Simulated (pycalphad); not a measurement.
All values are pycalphad results on the COST 507 light-alloy database (1999) (1 atm), not direct measurements. The database dates from 1999; later assessments differ in places, in temperatures and in the compounds included. Not assessed as a whole: an extrapolation from subsystems, which can miss ternary compounds. Amounts are mole fractions of atoms. Kinetics are ignored, which matters at the lower temperatures.

Task: Give the equilibrium state of Mg-1.822Cr-22.44Al (wt.%) at 1027 °C.

Result: LIQUID, fraction 0.986, with 0.11 Cr, 22.4 Al wt.%; BCC_A2, fraction 0.014, with 74.8 Cr, 25.1 Al wt.%.

Task: Give the equilibrium state of Mg-1.822Cr-22.44Al (wt.%) at 77 °C.

Result: HCP_A3, fraction 0.546, with <0.01 Cr, 0.76 Al wt.%; ALMG_GAMMA, fraction 0.410, with no Cr, 44.0 Al wt.%; AL4CR, fraction 0.044, with 32.5 Cr, 67.5 Al wt.%.

Database names, with the compositions (at.%) that they take in these runs: AL4CR: Al 80 Cr 20; ALMG_GAMMA: Mg 59 Al 40. BCC_A2 is bcc; HCP_A3 is hcp. An entry "none" or "no" means that the model of the phase leaves that element out.
